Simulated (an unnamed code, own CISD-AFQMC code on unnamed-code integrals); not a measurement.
CH4NS, SMILES `C[N+]S` (excited triplet; C–N–S–H torsion 106°) (charge 1, multiplicity 3). This triplet is an excited state, 1.15 eV above the relaxed singlet at the level frozen-core CCSD(T)/cc-pVTZ // B3LYP-D3(BJ)/def2-TZVP (unnamed code).

Z-matrix (Å, degrees):
```
N
C 1 1.4165
H 2 1.0903 1 108.96
H 2 1.0973 3 111.49 1 121.83
H 2 1.1020 3 109.32 4 119.78
S 1 1.5948 2 140.82 3 -178.97
H 6 1.3661 1 96.94 2 -105.97
```
Charge +1, spin multiplicity 3.

Frozen-core correlation energies in cc-pVDZ at a geometry from B3LYP-D3(BJ)/def2-TZVP, on an HF energy of -491.82929 Ha (<S^2> = 2.05). Wave-function levels are from the unnamed code, the walk from an own CISD-AFQMC code on the unnamed code integrals (time step 0.005/Ha, trial state from CCSD amplitudes, largest double 0.03).

| level | correlation energy (mHa) |
|---|---|
| MP2 | -386.8 |
| CCSD | -436.4 |
| CCSD(T) | -450.0 |

Q: What correlation energy does phaseless AFQMC give, and where does it lie among these levels?

A: -451.6 ± 0.4 mHa (one standard error). AFQMC minus each level: MP2 -64.7 mHa, CCSD -15.2 mHa, CCSD(T) -1.6 mHa.
